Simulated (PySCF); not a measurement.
In(F)(NH2)2 (FH₄InN₂), SMILES [In]([NH2])([NH2])[F]. Coordinates come from a PBE0-D3(BJ)/def2-SVP optimisation. The def2 effective core potentials stand for the cores of In; spin–orbit coupling is left out. The values are those of a single conformer.

Calculation: PBE0-D3(BJ)/def2-SVP run with PySCF.

Harmonic wavenumbers (cm⁻¹): 113, 133, 147, 195, 256, 437, 457, 598, 611, 642, 781, 829, 1522, 1533, 3567, 3569, 3675, 3675. Rotational constants (GHz): 5.214, 4.255, 2.361; symmetry number 1.

Q: Work out the zero-point energy and the ideal-gas rigid-rotor harmonic-oscillator thermochemistry at 298.15 K and 1 atm.

A: ZPE = ½ Σ hcν = ½ × 22739 cm⁻¹ = 136.01 kJ/mol. H − E(el) = 157.02 kJ/mol. Entropy in J/(mol K): translation 172.49, rotation 109.70, vibration 66.96, total 349.15. G − E(el) = 52.92 kJ/mol. Cp = 102.35 J/(mol K). Modes under 150 cm⁻¹ make the vibrational entropy uncertain.
